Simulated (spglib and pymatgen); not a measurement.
Space group Imma (No. 74); a = 5.886 Å, b = 6.143 Å, c = 8.689 Å, α = β = γ = 90.00°

```
atom  site  symmetry       x       y       z
----  ----  --------  ------  ------  ------
Zn      4e       mm2  0.0000  0.2500  0.1489
Zn      4d     .2/m.  0.2500  0.2500  0.7500
Pt      4b     2/m..  0.0000  0.0000  0.5000
O       8h       m..  0.0000  0.0183  0.7331
O       8i       .m.  0.2721  0.2500  0.0011
```

All Pt atoms are moved by 0.15 Å along [111], the rest is kept.

Q: Which space group has the crystal after this change?

A: Triclinic, point group 1 (order 1, from 8), Pearson symbol aP14. (No energy is implied.) Sites in one of the equivalent settings:

Space group P1 (No. 1); a = 5.8863 Å, b = c = 6.0805 Å, α = 60.68°, β = γ = 61.05°

```json
[
 {"atom": "Zn", "site": "1a", "symmetry": "1", "x": "0.1489", "y": "0.6011", "z": "0.1011"},
 {"atom": "Zn", "site": "1a", "symmetry": "1", "x": "0.8511", "y": "0.3989", "z": "0.8989"},
 {"atom": "Zn", "site": "1a", "symmetry": "1", "x": "0.5000", "y": "0.0000", "z": "0.5000"},
 {"atom": "Zn", "site": "1a", "symmetry": "1", "x": "0.0000", "y": "0.0000", "z": "0.5000"},
 {"atom": "Pt", "site": "1a", "symmetry": "1", "x": "0.5000", "y": "0.0247", "z": "0.0000"},
 {"atom": "Pt", "site": "1a", "symmetry": "1", "x": "0.5000", "y": "0.5247", "z": "0.5000"},
 {"atom": "O", "site": "1a", "symmetry": "1", "x": "0.7331", "y": "0.7852", "z": "0.7485"},
 {"atom": "O", "site": "1a", "symmetry": "1", "x": "0.2669", "y": "0.2148", "z": "0.2515"},
 {"atom": "O", "site": "1a", "symmetry": "1", "x": "0.7331", "y": "0.2485", "z": "0.2852"},
 {"atom": "O", "site": "1a", "symmetry": "1", "x": "0.2669", "y": "0.7515", "z": "0.7148"},
 {"atom": "O", "site": "1a", "symmetry": "1", "x": "0.2710", "y": "0.2511", "z": "0.7511"},
 {"atom": "O", "site": "1a", "symmetry": "1", "x": "0.7290", "y": "0.7489", "z": "0.2489"},
 {"atom": "O", "site": "1a", "symmetry": "1", "x": "0.7268", "y": "0.2511", "z": "0.7511"},
 {"atom": "O", "site": "1a", "symmetry": "1", "x": "0.2732", "y": "0.7489", "z": "0.2489"}
]
```

Coordinates from mp-35647 of the Materials Project (computed, not measured). By spglib and pymatgen, symprec 0.01 Å.
